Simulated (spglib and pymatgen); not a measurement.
Simulated powder pattern, Cu Kα1, λ = 1.54056 Å (kinematic, ideal powder, no thermal factors, no anomalous dispersion; the 14 strongest lines at most, above 1 %, up to 2θ = 90°):

```tsv
2θ (°)	I/Imax (%)
14.83	20
29.91	100
30.11	100
34.74	43
34.89	21
49.68	16
50.06	63
50.22	15
59.20	29
59.51	14
59.56	28
59.63	14
81.22	11
81.53	11
```

Problem. Which structure gives this pattern?
A) DyCrTeO6, P-31c (No. 163), a = b = 5.1165 Å, c = 9.6964 Å, α = β = 90.00°, γ = 120.00°
B) VCrSbO6, P4₂nm (No. 102), a = b = 4.6173 Å, c = 9.2395 Å, α = β = γ = 90.00°
C) Gd2CrSbO7, Imma (No. 74), a = 7.2572 Å, b = 7.3018 Å, c = 10.2355 Å, α = β = γ = 90.00°
D) Dy2CrSbO7, Imma (No. 74), a = 7.2609 Å, b = 7.3346 Å, c = 10.2777 Å, α = β = γ = 90.00°

Solution. D, Dy2CrSbO7, Imma (No. 74), a = 7.2609 Å, b = 7.3346 Å, c = 10.2777 Å, α = β = γ = 90.00°

Other candidates: Gd2CrSbO7, DFT-relaxed, Materials Project mp-1224730; VCrSbO6, DFT-relaxed, Materials Project mp-1216355; DyCrTeO6, DFT-relaxed, Materials Project mp-1105344.

Coordinates from mp-1225509 of the Materials Project (computed, not measured). By spglib and pymatgen, symprec 0.01 Å.
